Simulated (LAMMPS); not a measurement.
Size series of Pd (fcc), shape sphere: energies at 0 K of the shapes as cut and relaxed, without annealing.

All values are model results, not measurements: classical MD, pair style eam, the elements' _u3.eam files (universal-3 set of Foiles, Baskes and Daw), run in LAMMPS.

```tsv
atoms	energy above bulk
321	0.396 eV/atom
959	0.269 eV/atom
2243	0.203 eV/atom
```
